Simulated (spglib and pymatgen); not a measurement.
This cell was written in a non-standard basis with a shifted origin.

```xyz
34
Lattice="7.0093 -3.3935 8.0844 7.0093 3.3935 8.0844 -8.6598 -3.3935 0.0000" Properties=species:S:1:pos:R:3 pbc="T T T"
Bi    -2.3634    -4.5768     5.9190
Bi     0.4261    -1.1833     9.1883
Bi     5.4711     0.2053     9.9612
Bi     1.2514     0.2053     5.1462
O     -2.3952    -2.1436     6.1850
O      5.4393    -2.2278    10.2272
O      5.7669    -2.8726    12.5587
O      0.1303    -4.8924     6.5908
O     -0.4705    -0.8561     6.9288
O     -1.8741    -1.1141     2.8268
O      8.5966    -1.1141    12.2806
O      3.2505     0.8426     6.3313
O     -1.4669    -4.2496     8.1786
O      4.3099    -3.2574    14.9533
O      2.1410    -0.8209     7.5836
O      0.7620    -3.2574     8.2384
O      0.4579    -5.5371     8.9224
O      3.4719     0.8426     8.7760
O      6.5922     1.8946     8.5165
O      2.9663    -0.1571     3.5414
O      2.4253    -1.8206    10.3735
O     -4.3626    -5.2141     4.7339
O      6.3676    -0.1218    12.2208
O      1.2831    -2.2278     4.8802
O      4.5814    -0.8209     7.5238
O      7.9648     0.5209    10.6330
O      0.3548    -0.1218     2.8866
O     -3.2531    -3.5506     3.4816
S      3.3612     0.0323     7.5537
S      5.8973    -3.2737    11.1229
S     -0.0001    -4.4913     8.0266
S     -4.4733    -4.4037     3.5115
S     -1.9373    -1.0978     7.0808
S      7.8345     0.1198    12.0688
```

Determine the space group and list the independent atoms.

Monoclinic, point group 2/m, Pearson symbol mS68; the primitive cell holds 34 atoms. Sites, in one of the equivalent choices of origin:

Space group C2/c (No. 15); a = 17.3197 Å, b = 6.7870 Å, c = 8.2511 Å, α = 90.00°, β = 101.54°, γ = 90.00°

```tsv
atom	site	symmetry	x	y	z
Bi	8f	1	0.1502	0.6023	0.0478
S	8f	1	0.1885	0.0897	0.1915
S	4e	2	0.0000	0.4232	0.2500
O	8f	1	0.1515	0.2438	0.0807
O	8f	1	0.2714	0.0541	0.1727
O	8f	1	0.1979	0.1488	0.3691
O	8f	1	0.1420	0.0921	0.6653
O	8f	1	0.4299	0.0489	0.2537
O	8f	1	0.0208	0.3038	0.4012
```

Coordinates from mp-1195213 of the Materials Project (computed, not measured). (spglib and pymatgen; tolerance 0.01 Å.)
